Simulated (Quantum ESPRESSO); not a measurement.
# Collinear magnetic orders of Sm3TlC with Quantum ESPRESSO, part 2 of 2

A self-consistent run ends on one state, which hangs on the start. Several orders of Sm3TlC are started in Quantum ESPRESSO and their energies compared.

Quantum ESPRESSO 7.5; PBE with U = 7.5 eV on Sm f (atomic projectors); plane waves with SSSP 1.3 efficiency PBE potentials, no spin-orbit coupling.

So far, absolute magnetization (μB): step 2 (start 1: ferro +++) 17.9.

## Step 3: Run 2 (ferri ++−)

pw.in

```
&CONTROL
  calculation = 'scf'
  prefix = 'pwscf'
  outdir = './tmp'
  pseudo_dir = './pseudo'
  disk_io = 'nowf'
/
&SYSTEM
  ibrav = 0
  celldm(1) = 8
  nat = 5
  ntyp = 4
  ecutwfc = 50
  ecutrho = 400
  nbnd = 45
  occupations = 'smearing'
  smearing = 'mv'
  degauss = 0.00999582
  nspin = 2
  starting_magnetization(1) = 0.3125
  starting_magnetization(2) = -0.3125
  starting_magnetization(3) = 0
  starting_magnetization(4) = 0
/
&ELECTRONS
  conv_thr = 1d-08
  electron_maxstep = 150
  mixing_beta = 0.3
/
ATOMIC_SPECIES
Sm1   150.3600 Sm.paw.z_16.atompaw.wentzcovitch.v1.2.upf
Sm2   150.3600 Sm.paw.z_16.atompaw.wentzcovitch.v1.2.upf
Tl    204.3800 Tl_pbe_v1.2.uspp.F.UPF
C      12.0110 C.pbe-n-kjpaw_psl.1.0.0.UPF
CELL_PARAMETERS alat
   1.1910184377073    0.0000000000000    0.0000000000000
   0.0000000000000    1.1910184377073    0.0000000000000
   0.0000000000000    0.0000000000000    1.1910184377073
ATOMIC_POSITIONS crystal
Sm1     0.5000000000    0.0000000000    0.5000000000
Sm1     0.0000000000    0.5000000000    0.5000000000
Sm2     0.5000000000    0.5000000000    0.0000000000
Tl      0.0000000000    0.0000000000    0.0000000000
C       0.5000000000    0.5000000000    0.5000000000
K_POINTS automatic
6 6 6 0 0 0
HUBBARD {atomic}
U Sm1-4f 7.5000
U Sm2-4f 7.5000
```

Command:

```bash
> OMP_NUM_THREADS=1 mpirun -n 4 pw.x -nk 4 -in pw.in > pw.out
```

The log of the run:

```text
[banner, memory and clock lines left out]
Program PWSCF v.7.5 starts

     file Sm.paw.z_16.atompaw.wentzcovitch.v1.2.upf: wavefunction(s)  6S 0P 5D 0D 4F 0F renormalized
     file Sm.paw.z_16.atompaw.wentzcovitch.v1.2.upf: wavefunction(s)  6S 0P 5D 0D 4F 0F renormalized
     file C.pbe-n-kjpaw_psl.1.0.0.UPF: wavefunction(s)  2S 2P renormalized
     Message from routine setup:
     using ibrav=0 with symmetry is DISCOURAGED, use correct ibrav instead

     bravais-lattice index     =            0
     lattice parameter (alat)  =       8.0000  a.u.
     unit-cell volume          =     865.0185 (a.u.)^3
     number of atoms/cell      =            5
     number of atomic types    =            4
     number of electrons       =        65.00
     number of Kohn-Sham states=           45
     kinetic-energy cutoff     =      50.0000  Ry
     charge density cutoff     =     400.0000  Ry
     scf convergence threshold =      1.0E-08
     mixing beta               =       0.3000
     number of iterations used =            8  plain     mixing
     Exchange-correlation= SLA  PW   PBX  PBC
                           (   1   4   3   4   0   0   0)
     Hubbard projectors: atomic
     Hubbard parameters of DFT+U (Dudarev formulation) in eV:
     U(Sm1-4f) =  7.5000
     U(Sm2-4f) =  7.5000

     Internal variables: lda_plus_u =T, lda_plus_u_kind = 0

     Internal variables: orbital_resolved =F, hub_pot_fix =F, apply_U = F

     celldm(1)=   8.000000  celldm(2)=   0.000000  celldm(3)=   0.000000
     celldm(4)=   0.000000  celldm(5)=   0.000000  celldm(6)=   0.000000

     crystal axes: (cart. coord. in units of alat)
               a(1) = (   1.191018   0.000000   0.000000 )
               a(2) = (   0.000000   1.191018   0.000000 )
               a(3) = (   0.000000   0.000000   1.191018 )

     reciprocal axes: (cart. coord. in units 2 pi/alat)
               b(1) = (  0.839618  0.000000  0.000000 )
               b(2) = (  0.000000  0.839618  0.000000 )
               b(3) = (  0.000000  0.000000  0.839618 )

     PseudoPot. # 1 for Sm read from file:
     Sm.paw.z_16.atompaw.wentzcovitch.v1.2.upf
     Pseudo is Projector augmented-wave + core cor, Zval = 16.0

     PseudoPot. # 2 for Sm read from file:
     Sm.paw.z_16.atompaw.wentzcovitch.v1.2.upf
     Pseudo is Projector augmented-wave + core cor, Zval = 16.0

     PseudoPot. # 3 for Tl read from file:
     Tl_pbe_v1.2.uspp.F.UPF
     Pseudo is Ultrasoft + core correction, Zval = 13.0

     PseudoPot. # 4 for C  read from file:
     C.pbe-n-kjpaw_psl.1.0.0.UPF
     Pseudo is Projector augmented-wave + core cor, Zval =  4.0

     atomic species   valence    mass     pseudopotential
     Sm1              16.00   150.36000     Sm( 1.00)
     Sm2              16.00   150.36000     Sm( 1.00)
     Tl               13.00   204.38000     Tl( 1.00)
     C                 4.00    12.01100     C ( 1.00)

     Starting magnetic structure
     atomic species   magnetization
     Sm1             0.312
     Sm2            -0.312
     Tl              0.000
     C               0.000

     16 Sym. Ops., with inversion, found

   Cartesian axes

     site n.     atom                  positions (alat units)
         1        Sm1    tau(   1) = (   0.5955092   0.0000000   0.5955092  )
         2        Sm1    tau(   2) = (   0.0000000   0.5955092   0.5955092  )
         3        Sm2    tau(   3) = (   0.5955092   0.5955092   0.0000000  )
         4        Tl     tau(   4) = (   0.0000000   0.0000000   0.0000000  )
         5        C      tau(   5) = (   0.5955092   0.5955092   0.5955092  )

     number of k points=    40  Marzari-Vanderbilt smearing, width (Ry)=  0.0100
                       cart. coord. in units 2pi/alat
        k(    1) = (   0.0000000   0.0000000   0.0000000), wk =   0.0046296
        k(    2) = (   0.0000000   0.0000000   0.1399363), wk =   0.0092593
        k(    3) = (   0.0000000   0.0000000   0.2798725), wk =   0.0092593
        k(    4) = (   0.0000000   0.0000000  -0.4198088), wk =   0.0046296
        k(    5) = (   0.0000000   0.1399363   0.1399363), wk =   0.0370370
        [... 35 further k-points ...]

     Dense  grid:   116681 G-vectors     FFT dimensions: (  64,  64,  64)

     Smooth grid:    41347 G-vectors     FFT dimensions: (  45,  45,  45)

     Check: negative core charge=   -0.000001
     Generating pointlists ...
     new r_m :   0.2456 (alat units)  1.9652 (a.u.) for type    1
     new r_m :   0.2456 (alat units)  1.9652 (a.u.) for type    2
     new r_m :   0.3474 (alat units)  2.7792 (a.u.) for type    3
     new r_m :   0.2456 (alat units)  1.9652 (a.u.) for type    4

     Initial potential from superposition of free atoms

     starting charge      64.9783, renormalised to      65.0000

     negative rho (up, down):  2.481E-02 2.488E-02

     STARTING HUBBARD OCCUPATIONS:

     =================== HUBBARD OCCUPATIONS ===================
     ------------------------ ATOM    1 ------------------------
     Tr[ns(  1)] (up, down, total) =   5.00000  0.00000  5.00000
     Atomic magnetic moment for atom   1 =   5.00000
     [... lines left out ...]
     ------------------------ ATOM    2 ------------------------
     Tr[ns(  2)] (up, down, total) =   5.00000  0.00000  5.00000
     Atomic magnetic moment for atom   2 =   5.00000
     [... lines left out ...]
     ------------------------ ATOM    3 ------------------------
     Tr[ns(  3)] (up, down, total) =   0.00000  5.00000  5.00000
     Atomic magnetic moment for atom   3 =  -5.00000
     [... lines left out ...]
     Number of occupied Hubbard levels =   15.0000

     Atomic wfc used for Hubbard projectors are NOT orthogonalized

     Starting wfcs are  109 randomized atomic wfcs
     Checking if some PAW data can be deallocated...

     Self-consistent Calculation

     iteration #  1     ecut=    50.00 Ry     beta= 0.30
     Davidson diagonalization with overlap
     ethr =  1.00E-02,  avg # of iterations =  1.9

     =================== HUBBARD OCCUPATIONS ===================
     ------------------------ ATOM    1 ------------------------
     Tr[ns(  1)] (up, down, total) =   6.98370  0.02139  7.00509
     Atomic magnetic moment for atom   1 =   6.96231
     [... lines left out ...]
     ------------------------ ATOM    2 ------------------------
     Tr[ns(  2)] (up, down, total) =   6.98370  0.02139  7.00509
     Atomic magnetic moment for atom   2 =   6.96231
     [... lines left out ...]
     ------------------------ ATOM    3 ------------------------
     Tr[ns(  3)] (up, down, total) =   0.02408  6.99511  7.01919
     Atomic magnetic moment for atom   3 =  -6.97102
     [... lines left out ...]
     Number of occupied Hubbard levels =   21.0294

     negative rho (up, down):  2.533E-02 2.534E-02

     total energy              =   -1973.14255429 Ry
     estimated scf accuracy    <       8.05541983 Ry

     total magnetization       =     7.00 Bohr mag/cell
     absolute magnetization    =    21.15 Bohr mag/cell

     iteration #  2     ecut=    50.00 Ry     beta= 0.30
     Davidson diagonalization with overlap
     ethr =  1.00E-02,  avg # of iterations =  3.8

     negative rho (up, down):  2.550E-02 2.547E-02

     total energy              =   -1974.17710770 Ry
     estimated scf accuracy    <       7.98026531 Ry

     total magnetization       =     4.30 Bohr mag/cell
     absolute magnetization    =    14.04 Bohr mag/cell

     [... further iterations left out ...]

     iteration # 60     ecut=    50.00 Ry     beta= 0.30
     Davidson diagonalization with overlap
     c_bands:  1 eigenvalues not converged
     ethr =  3.54E-11,  avg # of iterations =  5.3

     negative rho (up, down):  2.637E-02 2.634E-02

     total energy              =   -1976.08519814 Ry
     estimated scf accuracy    <       0.00000002 Ry

     total magnetization       =     6.38 Bohr mag/cell
     absolute magnetization    =    18.47 Bohr mag/cell

     iteration # 61     ecut=    50.00 Ry     beta= 0.30
     Davidson diagonalization with overlap
     ethr =  2.51E-11,  avg # of iterations =  8.2

     negative rho (up, down):  2.637E-02 2.634E-02

     Magnetic moment per site  (integrated on atomic sphere of radius R)
     atom   1 (R=0.246)  charge= 12.6135  magn=  5.6491
     atom   2 (R=0.246)  charge= 12.6135  magn=  5.6491
     atom   3 (R=0.246)  charge= 12.6274  magn= -5.6395
     atom   4 (R=0.347)  charge= 12.3124  magn=  0.1602
     atom   5 (R=0.246)  charge=  4.0471  magn= -0.1157

     End of self-consistent calculation

     =================== HUBBARD OCCUPATIONS ===================
     ------------------------ ATOM    1 ------------------------
     Tr[ns(  1)] (up, down, total) =   5.84455  0.01502  5.85956
     Atomic magnetic moment for atom   1 =   5.82953
     [... lines left out ...]
     ------------------------ ATOM    2 ------------------------
     Tr[ns(  2)] (up, down, total) =   5.84455  0.01502  5.85956
     Atomic magnetic moment for atom   2 =   5.82953
     [... lines left out ...]
     ------------------------ ATOM    3 ------------------------
     Tr[ns(  3)] (up, down, total) =   0.01419  5.87253  5.88672
     Atomic magnetic moment for atom   3 =  -5.85834
     [... lines left out ...]
     Number of occupied Hubbard levels =   17.6058

     [... lines left out ...]
     the Fermi energy is    11.8284 ev

!    total energy              =   -1976.08519896 Ry
     estimated scf accuracy    <          6.0E-09 Ry
     smearing contrib. (-TS)   =       0.00049912 Ry
     internal energy E=F+TS    =   -1976.08569808 Ry

     The total energy is F=E-TS. E is the sum of the following terms:
     one-electron contribution =    -183.87707074 Ry
     hartree contribution      =     150.59946888 Ry
     xc contribution           =    -123.80772356 Ry
     ewald contribution        =    -466.60946285 Ry
     Hubbard energy            =       0.13620871 Ry
     one-center paw contrib.   =   -1352.52711852 Ry

     total magnetization       =     6.37 Bohr mag/cell
     absolute magnetization    =    18.46 Bohr mag/cell

     convergence has been achieved in  61 iterations
```

It took 11 min on 4 MPI ranks of Intel Xeon Platinum 8488C (Sapphire Rapids), shared host; peak memory 2.1 GiB; 44 min of CPU time.

Spin moment in the atom's sphere by atom:

| atom | spin moment in the atom's sphere (μB) |
| --- | --- |
| Sm1 | 5.65 |
| Sm2 | 5.65 |
| Sm3 | -5.64 |
| Tl4 | 0.16 |
| C5 | -0.12 |

Read from the output:

* smearing term TS: -0.006791 eV
* magnetization: 6.371 μB
* absolute magnetization: 18.46 μB
* final state: ferrimagnetic

## Step 4: Start 3: no spin polarisation

pw.in

```
&CONTROL
  calculation = 'scf'
  prefix = 'pwscf'
  outdir = './tmp'
  pseudo_dir = './pseudo'
  disk_io = 'nowf'
/
&SYSTEM
  ibrav = 0
  celldm(1) = 8
  nat = 5
  ntyp = 3
  ecutwfc = 50
  ecutrho = 400
  nbnd = 43
  occupations = 'smearing'
  smearing = 'mv'
  degauss = 0.00999582
/
&ELECTRONS
  conv_thr = 1d-08
  electron_maxstep = 150
  mixing_beta = 0.3
/
ATOMIC_SPECIES
Sm    150.3600 Sm.paw.z_16.atompaw.wentzcovitch.v1.2.upf
Tl    204.3800 Tl_pbe_v1.2.uspp.F.UPF
C      12.0110 C.pbe-n-kjpaw_psl.1.0.0.UPF
CELL_PARAMETERS alat
   1.1910184377073    0.0000000000000    0.0000000000000
   0.0000000000000    1.1910184377073    0.0000000000000
   0.0000000000000    0.0000000000000    1.1910184377073
ATOMIC_POSITIONS crystal
Sm      0.5000000000    0.0000000000    0.5000000000
Sm      0.0000000000    0.5000000000    0.5000000000
Sm      0.5000000000    0.5000000000    0.0000000000
Tl      0.0000000000    0.0000000000    0.0000000000
C       0.5000000000    0.5000000000    0.5000000000
K_POINTS automatic
6 6 6 0 0 0
HUBBARD {atomic}
U Sm-4f 7.5000
```

The log of the run:

```text
     [... lines left out ...]
Program PWSCF v.7.5 starts
     [... lines left out ...]
     number of atoms/cell      =            5
     [... lines left out ...]
     number of electrons       =        65.00
     number of Kohn-Sham states=           43
     kinetic-energy cutoff     =      50.0000  Ry
     charge density cutoff     =     400.0000  Ry
     scf convergence threshold =      1.0E-08
     [... lines left out ...]
     48 Sym. Ops., with inversion, found
     [... lines left out ...]
     number of k points=    20  Marzari-Vanderbilt smearing, width (Ry)=  0.0100
     [... lines left out ...]
     iteration # 34     ecut=    50.00 Ry     beta= 0.30
     [... lines left out ...]
     Tr[ns(  1)] =   5.15136
     [... lines left out ...]
     Tr[ns(  2)] =   5.15136
     [... lines left out ...]
     Tr[ns(  3)] =   5.15136
     [... lines left out ...]
     the Fermi energy is    12.2141 ev
!    total energy              =   -1974.18135107 Ry
     estimated scf accuracy    <          1.1E-09 Ry
     smearing contrib. (-TS)   =      -0.00850266 Ry
     [... lines left out ...]
     convergence has been achieved in  34 iterations
```

Elapsed: 2 min, on 4 MPI ranks; peak memory 1.6 GiB.

Numbers from this step:

```
smearing term TS : 0.1157 eV
final state      : non-magnetic (no spin polarisation)
```

## Step 5: The states side by side

An order is kept where moments of 0.15 μB or more survive with the typed signs; meshes match where a doubled cell samples the same k points as the first cell.

Ferrimagnetic means that a moment over 0.15 μB on a transition or rare-earth metal, induced ones included, opposes the net moment. Orders:

| start | final state | typed order kept | energy over the lowest (meV a seeded atom) | largest site moment (μB) | net moment (μB a cell of the first run) | mesh matched | CPU time (s) |
| --- | --- | --- | --- | --- | --- | --- | --- |
| ferro +++ | ferromagnetic | yes | 1597 | 5.381 | 17.13 | yes | 1033 |
| ferri ++- | ferrimagnetic | yes | 0 | 5.649 | 6.371 | yes | 2662 |
| no spin polarisation | non-magnetic | - | 8634 | 0 | 0 | yes | 484.1 |

## Step 6: Fillings of the first corrected shells

| start | type | spin | occupation numbers |
| --- | --- | --- | --- |
| ferro +++ | Sm | up | 0.516 0.528 0.528 0.993 0.997 0.997 0.998 |
| ferro +++ | Sm | down | 0.000 0.001 0.001 0.001 0.004 0.004 0.007 |
| ferro +++ | Sm | up | 0.516 0.528 0.528 0.993 0.997 0.997 0.998 |
| ferro +++ | Sm | down | 0.000 0.001 0.001 0.001 0.004 0.004 0.007 |
| ferri ++- | Sm1 | up | 0.003 0.940 0.950 0.982 0.984 0.992 0.994 |
| ferri ++- | Sm1 | down | 0.001 0.001 0.001 0.001 0.003 0.004 0.005 |
| ferri ++- | Sm1 | up | 0.003 0.940 0.950 0.982 0.984 0.992 0.994 |
| ferri ++- | Sm1 | down | 0.001 0.001 0.001 0.001 0.003 0.004 0.005 |

## Step 7: Outcome

```json
{"moments, largest by run": "5.38, 5.65, 0 μB", "spread of the energies of the runs with moments": "1597 meV a seeded atom"}
```

**Reading.** Under a U these runs seem to end in unlike orbital states: the fillings of their corrected shells differ, or their energies lie too far apart for exchange alone. The differences are then no exchange energies, and the ranking says little of the magnetic order. Seeding all runs from one set of occupation matrices is the usual remedy. Open 4f shells have many stationary orbital fillings, so the state need not be the lowest, and spin-only moments miss the orbital part. The smearing is not Fermi–Dirac, so its width is no temperature.

[Logs and program files are shortened in this print: banners, set-up blocks, solver, clock and traceback lines can be left out without a mark of their own.]

[Logs are printed without paths, hosts, clocks, repeated set-up lines and the standing remarks that a program may print on its own settings, such as how far it seeks lower states.]

[Hosts, paths, dates, database ids (printed as entryN), source tags and the programs' standing remarks are cut or masked in the printed files.]

[Where a cell is said to come from a database of computed structures, the database is the Materials Project.]
